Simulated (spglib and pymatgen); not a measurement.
La10Ga5Br4 structure problem

A powder of La10Ga5Br4 is tetragonal.

Simulated powder pattern, Cu Kα, λ = 1.54184 Å (kinematic, ideal powder, no thermal factors, no anomalous dispersion; the 18 strongest lines at most, above 1 %, up to 2θ = 90°):

```json
[
 {"2θ (°)": "21.83", "I/Imax (%)": "5.4"},
 {"2θ (°)": "24.40", "I/Imax (%)": "6.8"},
 {"2θ (°)": "30.81", "I/Imax (%)": "15"},
 {"2θ (°)": "30.94", "I/Imax (%)": "5.7"},
 {"2θ (°)": "31.03", "I/Imax (%)": "100"},
 {"2θ (°)": "31.49", "I/Imax (%)": "14"},
 {"2θ (°)": "34.56", "I/Imax (%)": "52"},
 {"2θ (°)": "35.17", "I/Imax (%)": "18"},
 {"2θ (°)": "38.70", "I/Imax (%)": "11"},
 {"2θ (°)": "45.66", "I/Imax (%)": "6.2"},
 {"2θ (°)": "49.68", "I/Imax (%)": "7.0"},
 {"2θ (°)": "49.82", "I/Imax (%)": "16"},
 {"2θ (°)": "52.84", "I/Imax (%)": "10"},
 {"2θ (°)": "55.22", "I/Imax (%)": "8.4"},
 {"2θ (°)": "62.43", "I/Imax (%)": "5.4"},
 {"2θ (°)": "63.38", "I/Imax (%)": "5.3"},
 {"2θ (°)": "64.31", "I/Imax (%)": "11"},
 {"2θ (°)": "68.60", "I/Imax (%)": "5.9"}
]
```

Problem. What lattice and cell parameters give these lines?

Solution. Centring I, a = b = 8.2077 Å, c = 32.5738 Å, α = β = γ = 90.00°. Lines: 21.83° (008), 24.40° (211), 30.81° (220), 30.94° (208), 31.03° (217), 31.49° (1 1 10), 34.56° (310), 35.17° (2 0 10), 38.70° (0 0 14), 45.66° (411), 49.68° (420), 49.82° (417), 52.84° (3 1 14), 55.22° (3 3 10), 62.43° (3 3 14), 63.38° (4 1 15), 64.31° (527), 68.60° (600). The structure behind the pattern has space group I4/mcm (No. 140); the lines alone need not fix it.

The structure is the DFT-relaxed one (GGA, GGA+U or r2SCAN) of Materials Project entry mp-680502. Worked out with spglib and pymatgen to 0.01 Å.
